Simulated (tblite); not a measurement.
HCl2Ge, charge +1, singlet, at a GFN2-xTB geometry (a state made from the parent by changing its charge); tblite with GFN1-xTB.

The tblite input:
```
$ tblite run mol.xyz --method gfn1 --charge 1 --spin 0 --spin-polarized --json tblite.json --no-restart

# file mol.xyz
4

Cl    -0.52926853    -1.75353596     0.00950128
Ge     0.51023595     0.00349385     0.01673165
Cl    -0.55166456     1.74622465    -0.03833428
H      2.04831220     0.01248926    -0.04525172
```

### Question
Predict the main parts of the log of this tblite run.

### Answer

```
xTB calculator
 | screened Coulomb repulsion
 | Coulomb electrostatics
 |  * isotropic Klopman-Ohno-Mataga-Nishimoto electrostatics
 |  * onsite third-order electrostatics
 | DFT-D3(BJ) dispersion correction
 | Interactions (1)
 | [1] spin polarization

halogen bonding energy    0.0000000000000E+00 Eh
repulsion energy          2.7806074134051E-02 Eh
dispersion energy        -1.3851742220429E-03 Eh
interaction energy        0.0000000000000E+00 Eh
number of electrons       1.8000000000000E+01 e
integral cutoff           4.0000000000000E+01 bohr

------------------------------------------------------------
  cycle        total energy    energy error   density error
------------------------------------------------------------
      1     -10.31430791582  -1.0340729E+01   2.6996793E-01
      2     -10.32208357327  -7.7756575E-03   1.4533114E-01
      3     -10.24486509303   7.7218480E-02   1.1445626E-01
      4     -10.32870319222  -8.3838099E-02   3.0546703E-02
      5     -10.33158374817  -2.8805560E-03   6.2691222E-03
      6     -10.33157807333   5.6748377E-06   2.4917500E-03
      7     -10.33160627777  -2.8204436E-05   2.0013018E-04
      8     -10.33160613106   1.4670689E-07   1.9072305E-04
      9     -10.33160628720  -1.5614139E-07   2.3509690E-05
     10     -10.33160628938  -2.1807640E-09   1.6488421E-07
------------------------------------------------------------

electronic energy        -1.0358027189296E+01 Eh
total energy             -1.0331606289384E+01 Eh

Post processing:
 | Mayer-Wiberg bond orders

[Info] JSON dump of results written to 'tblite.json'
```
